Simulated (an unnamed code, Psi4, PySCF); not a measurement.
Gas-phase reaction in SMILES: COB(O)[O] -> [CH2]OB(O)O

Quantity: isomerisation energy (electronic), in kcal/mol. Set-up: UHF or UKS for open shells; 6-31G* and kin with 6d, 5d where marked; 6-311+G** with 5d; LANL2DZ all-electron up to Ne; valence correlation only; no dispersion term unless named; non-relativistic; no spin-orbit coupling. CBS marks a two-point X^-3 extrapolation of the correlation energy; Hartree-Fock from the larger set. First-principles rows: single points at B3LYP-D3(BJ) geometries (unnamed code).

Coupled cluster (unnamed code) is a level with limits of its own, used here on species with T1 under 0.025 (0.045 for open shells) and stable references: CCSD(T)/CBS(cc-pVTZ,cc-pVQZ).

Value to compare with, CCSD(T)/CBS(cc-pVTZ,cc-pVQZ) (unnamed code): -17.1 kcal/mol.

```
level               program  isomerisation energy (electronic) (kcal/mol)  difference
------------------  -------  --------------------------------------------  ----------
HF/LANL2DZ          unnamed                                           3.4        20.5
HF/6-311+G**        unnamed                                          -3.2        13.9
PBE/6-31G*          unnamed                                          -9.6         7.5
PBE/def2-SVP        unnamed                                         -15.5         1.6
PBE/6-311+G**       unnamed                                         -15.9         1.2
B3LYP/STO-3G        unnamed                                          11.8        28.9
B3LYP/3-21G         unnamed                                          -2.5        14.6
B3LYP/6-31+G*       unnamed                                          -9.7         7.4
B3LYP/def2-SVP      unnamed                                         -13.7         3.4
PBE0/6-311+G**      unnamed                                         -15.0         2.1
M06-2X/6-31G* (5d)    PySCF                                          -9.1         8.0
wB97X-D/6-311+G**      Psi4                                         -25.0        -7.9
B3PW91/6-31G* (5d)    PySCF                                          -8.8         8.3
B3LYP/def2-TZVPD    unnamed                                         -14.9         2.2
wB97X-V/def2-TZVPD  unnamed                                         -14.6         2.5
```

Among the 13 habitual levels, B3LYP/STO-3G lies farthest from CCSD(T)/CBS(cc-pVTZ,cc-pVQZ) (unnamed code) (28.9 kcal/mol); 12 of 13 lie above it, and their mean absolute difference is 9.6 kcal/mol, the median 7.9. One case shows no general order.

The levels are drawn from those run, B3LYP/6-31G* more often than the rest, none by its result; left out are runs that failed, that the program found above a lower state of the same kind, or whose <S^2> lies over 0.5 above the pure value.
